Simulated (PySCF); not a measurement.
Gas-phase reaction: 2 AlH(CH₃)₂ → 2 AlH₃ + CH₄ + C₃H₄ (allene)

Method: PySCF energies plus ideal-gas RRHO corrections (1 bar). † marks an energy on the PBE0/def2-TZVP geometry and frequencies; other levels use their own. MP2 and CCSD(T) freeze the core. 6-31G* has spherical d functions here. All species are closed-shell singlets. B3LYP is the form with VWN-RPA correlation. AlH(CH₃)₂, AlH₃: computed as isolated molecules; such fragments, hydroxides, amides, oligomers or adducts are transient or little studied in the gas. MP2 isn't extrapolated to the basis-set limit. CCSD(T) isn't extrapolated to the basis-set limit.

```csv
level,"ΔH°(298 K), kJ"
B3LYP/6-31G*,326
BLYP/def2-TZVP†,298
CCSD(T)/def2-TZVPP†,361
MP2/def2-TZVPP†,___
PBE/def2-SVP,361
PBE/def2-TZVP†,360
r2SCAN/def2-TZVP†,___
LDA/def2-TZVP†,___
ωB97M-V/def2-TZVP†,371
ωB97X-V/def2-TZVP†,___
```

Task: Fill in the missing entries.

Result: 
- MP2/def2-TZVPP†, ΔH°(298 K), kJ: 386
- r2SCAN/def2-TZVP†, ΔH°(298 K), kJ: 379
- LDA/def2-TZVP†, ΔH°(298 K), kJ: 424
- ωB97X-V/def2-TZVP†, ΔH°(298 K), kJ: 374
